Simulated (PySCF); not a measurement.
Gas-phase reaction: 2 GeO + 2 Ge2H6 ⇌ 6 GeH2 + O2

Energies from PySCF, thermal terms from the rigid-rotor harmonic-oscillator model, ideal gas at 1 bar. † marks an energy on the PBE0/def2-TZVP geometry and frequencies; other levels use their own. CCSD(T) freezes the core. Open shells (unrestricted): O2 (multiplicity 3); the rest are closed-shell singlets. Ge: all electrons, no relativistic terms. GeH2: computed as isolated molecules; such fragments, hydroxides, amides, oligomers or adducts are transient or little studied in the gas. CCSD(T) isn't extrapolated to the basis-set limit; its ΔH°(298 K) is 1224.2 kJ in def2-SVP and 1294.4 kJ in def2-TZVPP. The harmonic model lacks anharmonicity and excited electronic states, which grow with temperature; levels with a mode under 35 cm⁻¹ are left out. Internal rotation in Ge2H6 is treated as a harmonic vibration of one conformer, which makes the entropy rough. Warning, large T1 diagnostic: GeO (CCSD(T)/def2-SVP†).

ΔH° and ΔS° at 298 K: CCSD(T)/def2-SVP† 1224 kJ, 480 J/K; PBE/def2-TZVP† 1234 kJ, 480 J/K; PBE0/def2-TZVP 1228 kJ, 480 J/K.

**Question.** With the heat capacities included, give log10 K (1 bar) at 800, 1000, 1400, 1800, 2500 K from CCSD(T)/def2-SVP†, PBE/def2-TZVP†, PBE0/def2-TZVP.

**Answer.** 
```tsv
T (K)	CCSD(T)/def2-SVP†	PBE/def2-TZVP†	PBE0/def2-TZVP
800	-55.1	-55.7	-55.3
1000	-39.3	-39.8	-39.5
1400	-21.4	-21.8	-21.6
1800	-11.6	-11.9	-11.7
2500	-2.3	-2.5	-2.3
```
